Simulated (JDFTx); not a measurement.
Zr2Au(001) slab cut from bulk Zr2Au (space group I4/mmm, indices of the conventional cell, lattice of the Materials Project entry mp-2348, not re-optimised): 6 atoms in 6 planes, a 1x1 cell of 10.89 Å² (|a| = 3.300, |b| = 3.300 Å), 9.5 Å between the outermost planes, Zr outermost, slab composition Zr4Au2, cell height 25.5 Å, 6×6×1 k mesh, Fermi smearing 0.01 Ha, no spin polarisation. Whether this polymorph is the ambient one wasn't checked. Neither spin polarisation nor a larger cell was tried.

Level of theory: PBE, GBRV ultrasoft potentials, plane waves to 20/100 Ha; code: a modified build of JDFTx. Vacuum. The outer atoms relax from bulk positions, keeping the cell's symmetry; the lattice is not PBE's own optimum in this code, and that strain can shift the moves by a few hundredths of an ångström. Input:

```
lattice \
  6.2367765127 0.0000000000 0.0000000000 \
  0.0000000000 6.2367765127 0.0000000000 \
  0.0000000000 0.0000000000 48.1880161780
coords-type Lattice
ion Au 0.5000000000 0.5000000000 -0.1142250000 0
ion Au 0.0000000000 0.0000000000 0.1142250000 0
ion Zr 0.0000000000 0.0000000000 -0.1871919300 1
ion Zr 0.0000000000 0.0000000000 -0.0412580700 0
ion Zr 0.5000000000 0.5000000000 0.0412580700 0
ion Zr 0.5000000000 0.5000000000 0.1871919300 1
ion-species pseudo/au_pbe_v1.upf
ion-species pseudo/zr_pbe_v1.upf
elec-cutoff 20 100
elec-ex-corr gga-PBE
coulomb-interaction Slab 001
coulomb-truncation-embed 0 0 0
kpoint-folding 6 6 1
elec-smearing Fermi 0.01
lcao-params 10
elec-n-bands 47
electronic-scf nIterations 100 energyDiffThreshold 1e-07
ionic-minimize nIterations 10 energyDiffThreshold 1e-5 knormThreshold 4e-4
dump-name vac.$VAR
dump End State Ecomponents EigStats BandEigs Forces ElecDensity IonicPositions Fillings Kpoints Dtot
```

Problem. How far do the free atoms of the upper face move along the normal, and how much energy is released?

Solution. Zr (atom 6) -0.07 Å (positive: outward). The free energy falls by 0.013 eV per cell, 10 mJ/m².
